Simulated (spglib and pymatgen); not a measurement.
```yaml
crystal:
  lattice:
    - [3.45284, 0.00000, 0.00000]
    - [0.00000, 3.45284, 0.00000]
    - [0.00000, 0.00000, 3.45284]
  atoms:
    - { symbol: Yb, position: [0.50000, 0.50000, 0.50000] }
    - { symbol: Pd, position: [0.00000, 0.00000, 0.00000] }
```

Task: Give the reciprocal lattice vectors (with 2π) and the volume of the Brillouin zone.

Result: rows in 1/Å:
```
1.8197  0.0000  0.0000
0.0000  1.8197  0.0000
0.0000  0.0000  1.8197
```

Zone volume 6.026 Å⁻³.

Task: Reduce the Γ-centred 10×10×10 Monkhorst–Pack mesh by symmetry and time reversal: how many points are left?

Result: 56 of 1000.

Coordinates from mp-2547 of the Materials Project (computed, not measured). Analysis: spglib and pymatgen, 0.01 Å.
